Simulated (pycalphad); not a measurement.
## Effect of Cu content in Mg-Al-Cu

Source of the numbers: pycalphad with the COST 507 light-alloy database (1999); pressure 1 atm. These are 1990s assessments: newer ones move some temperatures and phases. Amounts are mole fractions of atoms. Kinetics are ignored, which matters at the lower temperatures.

```tsv
alloy	liquidus (K)	first solid	solidus (K)	phases at 350 K
Mg-0.6944Al-1.038Cu (wt.%)	(withheld)	hcp	(withheld)	(withheld)
Mg-0.6815Al-4.025Cu (wt.%)	906	hcp	754	hcp 0.96, LAVES_C15 0.03, CUMG2 0.01
Mg-0.6732Al-5.964Cu (wt.%)	900	hcp	754	hcp 0.94, CUMG2 0.03, LAVES_C15 0.03
Mg-0.665Al-7.856Cu (wt.%)	893	hcp	754	hcp 0.91, CUMG2 0.06, LAVES_C15 0.03
```

Fill in the missing entries.


- Mg-0.6944Al-1.038Cu (wt.%), liquidus (K): 916
- Mg-0.6944Al-1.038Cu (wt.%), solidus (K): 793
- Mg-0.6944Al-1.038Cu (wt.%), phases at 350 K: hcp 0.98, LAVES_C36 0.01, QPHASE 0.01

Database names, with the compositions (at.%) that they take in these runs: LAVES_C15: Cu 39-47 Mg 33 Al 19-27; LAVES_C36: Al 32-36 Cu 31-35 Mg 33; QPHASE: Al 44 Mg 38 Cu 19; CUMG2: Mg 67 Cu 33.
